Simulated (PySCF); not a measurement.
PySCF input:

```python
from pyscf import gto, scf, dft

mol = gto.M(
    atom='''
    Si    0.02784394    0.02501039    0.85662652
    Cl    1.72423796   -0.87432161   -0.26611920
    Cl   -1.62332482   -1.07243222   -0.15152530
    Cl   -0.12384345    1.92615704   -0.28781264
    ''',
    basis='def2-tzvpd',
    charge=-1,
    spin=0,
    verbose=4,
)

mf = dft.RKS(mol, xc='m062x').density_fit(auxbasis='def2-universal-jkfit')
mf.grids.level = 4
mf.conv_tol = 1e-9
mf.max_cycle = 100
mf.max_memory = 1500
mf.kernel()
if not mf.converged:
    mf = mf.newton()
    mf.kernel(mf.make_rdm1())
mf.analyze()
```

Task: Predict the final energy.

Result: -1670.29989 Eh (M06-2X/def2-TZVPD).

It need not be the lowest isomer of its formula. Whether it binds its extra electron was not tested at this geometry.
